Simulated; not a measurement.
Reaction (SMILES): COB(N)N → COB([NH])N + H atom (the H-N bond at the site shown breaks; other sites are not compared here)
Each molecule is optimised on its own at B3LYP-D3(BJ)/def2-TZVP, one conformer each, not searched for the lowest. Frequencies are from the program.

Wanted: bond dissociation energy (enthalpy at 298 K, with B3LYP-D3(BJ) rigid-rotor harmonic-oscillator terms), in kcal/mol. Valence correlation only, unless marked. UHF or UKS for open shells. Spin-orbit coupling is left out. No relativistic terms. Basis-set limits of correlation are two-point, X^-3; Hartree-Fock from the larger set.

| level | program | bond dissociation energy (kcal/mol) |
|---|---|---|
| BLYP/def2-TZVPD | unnamed code | [?] |
| r2SCAN0/def2-TZVPD | unnamed code | 107.9 |
| LC-wPBE-D4/def2-TZVPD | unnamed code + dftd4 | 110.5 |
| wB97X-V/def2-TZVPD | unnamed code | 111.6 |
| SCS-MP2/cc-pVDZ | unnamed code | 106.2 |
| CCSD(T)/CBS(cc-pVTZ,cc-pVQZ) | unnamed code | [?] |

Task: Fill in the missing entries.

Result: 
- BLYP/def2-TZVPD, bond dissociation energy (kcal/mol): 107.8
- CCSD(T)/CBS(cc-pVTZ,cc-pVQZ), bond dissociation energy (kcal/mol): 113.9
